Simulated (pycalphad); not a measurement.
Effect of Al content in Ti-Al

All values are pycalphad results on the COST 507 light-alloy database (1999) (1 atm), not direct measurements. The database dates from 1999; later assessments differ in places, in temperatures and in the compounds included. Phase fractions are per mole of atoms. Diffusion is slow at the low end, where real alloys seldom reach equilibrium.

Question: One of these alloys has its liquidus at 1923 K, its solidus at 1880 K, and holds ALM_D019 0.63, ALTI 0.37 at 500 K. Which?
(A) Ti-7.642Al (wt.%)
(B) Ti-65.11Al (wt.%)
(C) Ti-16.24Al (wt.%)
(D) Ti-26Al (wt.%)

Answer: D, Ti-26Al (wt.%). The others: Ti-7.642Al (wt.%), liquidus 1981, solidus 1979; Ti-16.24Al (wt.%), liquidus 1983, solidus 1981; Ti-65.11Al (wt.%), liquidus 1640, solidus 938

Database names, with the compositions (at.%) that they take in these runs: ALM_D019: Ti 62-79 Al 21-38; ALTI: Ti 50 Al 49.
